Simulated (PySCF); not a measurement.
Gas-phase reaction: 2 CCl₂ = C₂Cl₄

Energies from PySCF (xtb for GFN2), thermal terms from the rigid-rotor harmonic-oscillator model, ideal gas at 1 bar. Table values come from the NASA 1993 polynomials. † marks an energy on the PBE0/def2-TZVP geometry and frequencies; other levels use their own. MP2 and CCSD(T) freeze the core. All species are closed-shell singlets. MP2 isn't extrapolated to the basis-set limit; its ΔH°(298 K) is -555.7 kJ in def2-SVP and -531.0 kJ in def2-TZVPP. CCSD(T) isn't extrapolated to the basis-set limit; its ΔH°(298 K) is -493.2 kJ in def2-SVP and -468.2 kJ in def2-TZVPP. The harmonic model lacks anharmonicity and excited electronic states, which grow with temperature; levels with a mode under 35 cm⁻¹ are left out. Soft modes under 120 cm⁻¹ make the harmonic entropy rough for C₂Cl₄. The table's entry may be an old estimate for CCl₂, C₂Cl₄ (not checked at source). Warning, large T1 diagnostic: CCl₂ (CCSD(T)/def2-SVP†).

| level | ΔH°(298 K), kJ | minus table | ΔG°(1200 K), kJ |
|---|---|---|---|
| table | -489.1 | - | -266.2 |
| CCSD(T)/def2-SVP† | -493.2 | -4.1 | -271.3 |
| GFN2-xTB | -456.0 | 33.1 | -249.7 |
| HF/def2-TZVP† | -423.5 | 65.6 | -201.6 |
| MP2/def2-SVP† | -555.7 | -66.6 | -333.8 |
| MP2/def2-TZVPP† | -531.0 | -41.9 | -309.2 |
| PBE/def2-TZVP† | -457.0 | 32.1 | -235.2 |
| PBE0/def2-QZVP† | -487.1 | 2.0 | -265.2 |
| ωB97X-V/def2-TZVP† | -486.4 | 2.7 | -264.5 |
